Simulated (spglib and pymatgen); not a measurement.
Tb$_{6}$FeSb$_{2}$ in P-62m

Space group P-62m (No. 189); a = b = 8.272 Å, c = 4.154 Å, α = β = 90.00°, γ = 120.00°

| atom | site | symmetry | x | y | z |
|---|---|---|---|---|---|
| Tb | 3f | m2m | 0.0000 | 0.2347 | 0.0000 |
| Tb | 3g | m2m | 0.4006 | 0.4006 | 0.5000 |
| Fe | 1b | -62m | 0.0000 | 0.0000 | 0.5000 |
| Sb | 2c | -6.. | 0.3333 | 0.6667 | 0.0000 |

In the conventional cell, repeated periodically, the Sb atom at (0.3333, 0.6667, 0.0000) of the first cell is removed; no atom relaxes.

**Question.** What space group results, and how do the sites split?

**Answer.** Hexagonal, point group -6 (order 6, from 12), Pearson symbol hP8. Sites in one of the equivalent settings:

Space group P-6 (No. 174); a = 8.2721 Å, b = 8.2721 Å, c = 4.1539 Å, α = 90.00°, β = 90.00°, γ = 120.00°

```tsv
atom	site	symmetry	x	y	z
Tb	3j	m..	0.0000	0.2347	0.0000
Tb	3k	m..	0.4006	0.4006	0.5000
Fe	1b	-6..	0.0000	0.0000	0.5000
Sb	1e	-6..	0.6667	0.3333	0.0000
```

Structure: Materials Project mp-12901, relaxed with DFT. By spglib and pymatgen, symprec 0.01 Å.
